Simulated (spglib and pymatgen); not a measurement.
Here is the system:

```cif
data_Eu2IP
_chemical_formula_sum 'Eu2 P1 I1'
_space_group_name_H-M_alt 'P 1'
_space_group_IT_number 1
_cell_length_a 8.05000
_cell_length_b 8.05000
_cell_length_c 8.05000
_cell_angle_alpha 31.796
_cell_angle_beta 31.796
_cell_angle_gamma 31.796
loop_
_space_group_symop_operation_xyz
  'x, y, z'
loop_
_atom_site_label
_atom_site_type_symbol
_atom_site_fract_x
_atom_site_fract_y
_atom_site_fract_z
_atom_site_occupancy
Eu1 Eu 0.76731 0.76731 0.76731 1
Eu2 Eu 0.23269 0.23269 0.23269 1
P1 P 0.50000 0.50000 0.50000 1
I1 I 0.00000 0.00000 0.00000 1
```

Problem. What is the symmetry of this crystal? Give space group, standard cell and sites.

Solution. Trigonal, point group -3m, Pearson symbol hR4; the primitive cell holds 4 atoms. Sites, in one of the equivalent choices of origin:

Space group R-3m, hexagonal axes (No. 166); a = 4.4103 Å, b = 4.4103 Å, c = 22.9101 Å, α = 90.00°, β = 90.00°, γ = 120.00°

```json
[
 {"atom": "Eu", "site": "6c", "symmetry": "3m", "x": "0.0000", "y": "0.0000", "z": "0.2327"},
 {"atom": "P", "site": "3b", "symmetry": "-3m", "x": "0.0000", "y": "0.0000", "z": "0.5000"},
 {"atom": "I", "site": "3a", "symmetry": "-3m", "x": "0.0000", "y": "0.0000", "z": "0.0000"}
]
```

The structure is the DFT-relaxed one (GGA, GGA+U or r2SCAN) of Materials Project entry mp-569689. By spglib and pymatgen, symprec 0.01 Å.
